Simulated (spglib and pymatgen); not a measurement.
# HoEr structure problem

```
HoEr
1.0
    3.56291     0.00000     0.00000
   -1.78146     3.08557     0.00000
    0.00000     0.00000     5.72148
Ho Er
1 1
Direct
  0.00000   0.00000   0.00000
  0.33333   0.66667   0.50000
```

Problem. Give the reciprocal lattice vectors (with 2π) and the volume of the Brillouin zone.

Solution. rows in 1/Å:
```
1.7635  1.0182  0.0000
0.0000  2.0363  0.0000
0.0000  0.0000  1.0982
```

Zone volume 3.944 Å⁻³.

Problem. How many irreducible k-points remain of a Γ-centred 14×14×8 mesh, with time reversal?

Solution. 120 of 1568.

The structure is the DFT-relaxed one (GGA, GGA+U or r2SCAN) of Materials Project entry mp-1223785. Worked out with spglib and pymatgen to 0.01 Å.
